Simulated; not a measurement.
Related cells compared by their band gap.

Cell A: BeTe (zinc blende, F-43m), 2 atoms in the cell, k-point mesh 10×10×10 on the run's own vectors.
```xyz
2
Lattice="0.0000 2.8315 2.8315 2.8315 0.0000 2.8315 2.8315 2.8315 0.0000" Properties=species:S:1:pos:R:3 pbc="T T T"
Be     0.0000     0.0000     0.0000
Te     1.4157     1.4157     1.4157
```

Cell B: BeTe (wurtzite, P6₃mc), 4 atoms in the cell; this is a cell whose start was taken from, or built on, an entry of a structure database, and that this text hasn't matched to a measured one, k-point mesh 12×12×6 on the run's own vectors.
```
BeTe
1.0
    3.99033     0.00000     0.00000
   -1.99516     3.45572     0.00000
    0.00000     0.00000     6.58612
Be Te
2 2
Direct
  0.66667   0.33333   0.50067
  0.33333   0.66667   0.00067
  0.66667   0.33333   0.87433
  0.33333   0.66667   0.37433
```

Cell C: BeTe (P6₃/mmc), 4 atoms in the cell; this is a structure built by hand that this text hasn't matched to a measured one, k-point mesh 12×12×6 on the run's own vectors.
```yaml
crystal:
  lattice:
    - [4.03440, 0.00000, 0.00000]
    - [-2.01720, 3.49390, 0.00000]
    - [0.00000, 0.00000, 8.65867]
  atoms:
    - { symbol: Be, position: [0.33333, 0.66667, 0.25000] }
    - { symbol: Te, position: [0.33333, 0.66667, 0.75000] }
    - { symbol: Be, position: [0.66667, 0.33333, 0.75000] }
    - { symbol: Te, position: [0.66667, 0.33333, 0.25000] }
```

Cell D: BeTe (rock salt, Fm-3m), 2 atoms in the cell; this is a structure built by hand that this text hasn't matched to a measured one, k-point mesh 12×12×12 on the run's own vectors.
```
BeTe
1.0
    0.00000     2.67948     2.67948
    2.67948     0.00000     2.67948
    2.67948     2.67948     0.00000
Be Te
1 1
Direct
  0.00000   0.00000   0.00000
  0.50000   0.50000   0.50000
```

Computed with an electronic-structure code (plane waves, PAW), the program's default PAW set, cutoff 500 eV. The structures are at rest with PBE; other levels are single points on them. Neutral cells; Fermi-Dirac smearing of at most 0.05 eV in the solids, energies taken to zero width. The lattices are those relaxed with PBE, so at other levels the solids can be strained. Spin-orbit coupling is left out. A dispersion term ran beside these levels; it doesn't touch the electrons. Gaps are highest filled to lowest empty Kohn-Sham level on the run's k-point mesh, states of defects and surfaces included; edges off the mesh make the true gap smaller, and under 0.08 eV counts as none; a gap is called direct where the least direct separation is within 0.02 eV of it.

Problem. Give the band gap (eV) at the level r2SCAN, cell by cell.

Solution. 
```tsv
cell	r2SCAN
A	2.38 (indirect)
B	2.58 (indirect)
C	3.17 (indirect)
D	none
```

With r2SCAN the value is lowest for D and highest for C.

The program is a first-principles code.
